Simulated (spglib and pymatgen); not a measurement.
Space group R-3m, hexagonal axes (No. 166); a = b = 4.1991 Å, c = 32.8865 Å, α = β = 90.00°, γ = 120.00°

```csv
atom,site,symmetry,x,y,z
Na,3b,-3m,0.0000,0.0000,0.5000
Zn,6c,3m,0.0000,0.0000,0.0918
Zn,6c,3m,0.0000,0.0000,0.3007
As,6c,3m,0.0000,0.0000,0.2253
As,3a,-3m,0.0000,0.0000,0.0000
```

Q: Do the factor-group analysis of the Γ-point phonons.

A: Point group -3m, 8 atoms in the primitive cell, 24 modes. Γ = 3A1g + 3Eg + 5A2u + 5Eu. Acoustic: A2u + Eu. IR active: 4A2u + 4Eu. Raman active: 3A1g + 3Eg. Silent: none. (Labels as in phonopy's character tables, standard setting.)

Coordinates from mp-1078703 of the Materials Project (computed, not measured). (spglib and pymatgen; tolerance 0.01 Å.)
